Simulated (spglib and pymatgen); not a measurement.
This cell was written in a non-standard basis with a shifted origin.

```
CELL_PARAMETERS angstrom
      2.67745    -3.87843    -5.37757
     -1.79649    -3.62213    -3.03603
      2.95041     3.26210    -5.63765
ATOMIC_POSITIONS crystal
  Au 0.89901 0.20724 0.67826
  Pt 0.89901 0.70724 0.17826
  Ti 0.15256 0.45369 0.67826
  Ti 0.39901 0.96079 0.17826
  Ti 0.65256 0.45369 0.42471
  Ti 0.14546 0.96079 0.93181
  Ti 0.39901 0.45369 0.17826
  Ti 0.64546 0.96079 0.67826
```

Find the space group, the conventional cell and the occupied Wyckoff positions.

Cubic, point group m-3, Pearson symbol cP8; the primitive cell holds 8 atoms. Sites, in one of the equivalent choices of origin:

Space group Pm-3 (No. 200); a = 5.0561 Å, b = 5.0561 Å, c = 5.0561 Å, α = 90.00°, β = 90.00°, γ = 90.00°

```
atom  site  symmetry       x       y       z
----  ----  --------  ------  ------  ------
Ti      6f     mm2..  0.0000  0.5000  0.2464
Pt      1a      m-3.  0.0000  0.0000  0.0000
Au      1b      m-3.  0.5000  0.5000  0.5000
```

The structure is the DFT-relaxed one (GGA, GGA+U or r2SCAN) of Materials Project entry mp-1217024. (spglib and pymatgen; tolerance 0.01 Å.)
